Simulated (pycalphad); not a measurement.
Source of the numbers: pycalphad with the COST 507 light-alloy database (1999); pressure 1 atm. These are 1990s assessments: newer ones move some temperatures and phases. Not assessed as a whole: an extrapolation from subsystems, which can miss ternary compounds.

Problem. How does the equilibrium phase assembly of Mg-24.93Zn-0.8388Al-0.4829Cu (wt.%) change on cooling from 1050 K to 350 K?

Solution. 
```json
[
 {"T (K)": "819.8", "phases above": "liquid", "phases below": "hcp + liquid"},
 {"T (K)": "638.7", "phases above": "hcp + liquid", "phases below": "hcp + LAVES_C36 + liquid"},
 {"T (K)": "635.7", "phases above": "hcp + LAVES_C36 + liquid", "phases below": "hcp + liquid + MGZN"},
 {"T (K)": "616.9", "phases above": "hcp + liquid + MGZN", "phases below": "hcp + MGZN"},
 {"T (K)": "357.4", "phases above": "hcp + MGZN", "phases below": "hcp + MGZN + QPHASE"}
]
```
Changes were sought between steps of 25 K, so a narrower field can be missed.

Database names, with the compositions (at.%) that they take in these runs: MGZN: Zn 48 Mg 48 Al 1-3 Cu 1-3; QPHASE: Al 44 Mg 38 Cu 19.
